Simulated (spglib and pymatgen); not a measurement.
Space group P2₁3 (No. 198); a = 4.768 Å, b = 4.768 Å, c = 4.768 Å, α = 90.00°, β = 90.00°, γ = 90.00°

```
atom  site  symmetry       x       y       z
----  ----  --------  ------  ------  ------
Cr      4a       .3.  0.1371  0.1371  0.1371
Ge      4a       .3.  0.8449  0.8449  0.8449
```

Problem. Generate every atomic position in the conventional cell.

Solution. 8 atoms, in fractional coordinates:

```csv
atom,x,y,z
Cr,0.1371,0.1371,0.1371
Cr,0.3629,0.8629,0.6371
Cr,0.6371,0.3629,0.8629
Cr,0.8629,0.6371,0.3629
Ge,0.1551,0.3449,0.6551
Ge,0.3449,0.6551,0.1551
Ge,0.6551,0.1551,0.3449
Ge,0.8449,0.8449,0.8449
```

Coordinates from mp-20861 of the Materials Project (computed, not measured). By spglib and pymatgen, symprec 0.01 Å.
